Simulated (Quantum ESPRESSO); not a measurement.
Cs3TlCl6, space group Fm-3m (No. 225):

```xyz
10
Lattice="0.0000 5.8804 5.8804 5.8804 0.0000 5.8804 5.8804 5.8804 0.0000" Properties=species:S:1:pos:R:3 pbc="T T T"
Cs     8.8206     8.8206     8.8206
Cs     2.9402     2.9402     2.9402
Cs     5.8804     5.8804     5.8804
Tl     0.0000     0.0000     0.0000
Cl     2.6248     5.8804     5.8804
Cl     9.1360     5.8804     5.8804
Cl     5.8804     2.6248     5.8804
Cl     5.8804     9.1360     5.8804
Cl     5.8804     5.8804     2.6248
Cl     5.8804     5.8804     9.1360
```
The geometry is a computed Materials Project entry, not a measured one. It is Cs3TlCl6 in Fm-3m; whether this form has been observed was not checked. Stability against distortions was not tested.

```
site  Wyckoff letter  site symmetry
----  --------------  -------------
Cs1                c           -43m
Cs2                b           m-3m
Tl                 a           m-3m
Cl                 e            4mm
```

Cores are frozen. Against all-electron runs on small test molecules, this scheme's |Vzz| missed by −3 to −9 % on Cl.

Problem. Where does symmetry force the field gradient to vanish or to be axial, and what does a PBE PAW density (pw.x of a modified build of Quantum ESPRESSO, JTH datasets) with the all-electron reconstruction of Petrilli and co-workers give?

Solution. 
| site | by symmetry | Vzz (a.u.) | η_Q |
|---|---|---|---|
| Cs1 | vanishes (cubic site) | 0 | – |
| Cs2 | vanishes (cubic site) | 0 | – |
| Tl | vanishes (cubic site) | 0 | – |
| Cl | axial, η = 0 (an axis of order 3 or more) | 1.323 | 0.00 |
